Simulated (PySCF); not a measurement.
Gas-phase reaction: 2 CH2FCF3 = C2F6 + 2 H + CH2CF2

Energies from PySCF, thermal terms from the rigid-rotor harmonic-oscillator model, ideal gas at 1 bar. † marks an energy on the PBE0/def2-TZVP geometry and frequencies; other levels use their own. 6-31G* has spherical d functions here. Open shells (unrestricted): H (multiplicity 2); the rest are closed-shell singlets. B3LYP is the form with VWN-RPA correlation. The harmonic model lacks anharmonicity and excited electronic states, which grow with temperature; levels with a mode under 35 cm⁻¹ are left out. Internal rotation in CH2FCF3, C2F6 is treated as a harmonic vibration of one conformer, which makes the entropy rough.

ΔH° and ΔS° at 298 K: B3LYP/def2-TZVP† 551 kJ, 194 J/K; HF/6-31G* 453 kJ, 194 J/K; M06-2X/def2-TZVP† 550 kJ, 194 J/K.

With the heat capacities included, give log10 K (1 bar) at 500, 800, 1000, 1800, 2000 K from B3LYP/def2-TZVP†, HF/6-31G*, M06-2X/def2-TZVP†.


```tsv
T (K)	B3LYP/def2-TZVP†	HF/6-31G*	M06-2X/def2-TZVP†
500	-47.2	-37.0	-47.1
800	-25.2	-18.8	-25.2
1000	-17.9	-12.7	-17.8
1800	-4.6	-1.7	-4.6
2000	-3.0	-0.3	-2.9
```
